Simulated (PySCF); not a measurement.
Gas-phase reaction: 5 SiHCl + 4 Cl + SiH4 ⇌ 3 H3SiSiCl3

Method: PySCF energies plus ideal-gas RRHO corrections (1 bar). † marks an energy on the PBE0/def2-TZVP geometry and frequencies. CCSD(T) freezes the core. Open shells (unrestricted): Cl (multiplicity 2, electronic degeneracy 6); the rest are closed-shell singlets. Spin-orbit splitting is ignored; it lowers the true energy and changes the entropy of Cl. B3LYP is the form with VWN-RPA correlation. SiHCl, H3SiSiCl3: computed as isolated molecules; such fragments, hydroxides, amides, oligomers or adducts are transient or little studied in the gas. CCSD(T) isn't extrapolated to the basis-set limit. The harmonic model lacks anharmonicity and excited electronic states, which grow with temperature; levels with a mode under 35 cm⁻¹ are left out. Internal rotation in H3SiSiCl3 is treated as a harmonic vibration of one conformer, which makes the entropy rough.

ΔH° and ΔS° at 298 K: B3LYP/def2-TZVP† -1999 kJ, -1005 J/K; BLYP/def2-TZVP† -1916 kJ, -1005 J/K; CCSD(T)/def2-SVP† -1957 kJ, -1005 J/K.

Q: With the heat capacities included, give log10 K (1 bar) at 500, 800, 1400, 1600, 2500 K from B3LYP/def2-TZVP†, BLYP/def2-TZVP†, CCSD(T)/def2-SVP†.

A: 
| T (K) | B3LYP/def2-TZVP† | BLYP/def2-TZVP† | CCSD(T)/def2-SVP† |
|---|---|---|---|
| 500 | 156.5 | 147.9 | 152.2 |
| 800 | 78.7 | 73.4 | 76.0 |
| 1400 | 23.8 | 20.8 | 22.3 |
| 1600 | 14.8 | 12.1 | 13.5 |
| 2500 | -7.6 | -9.3 | -8.4 |
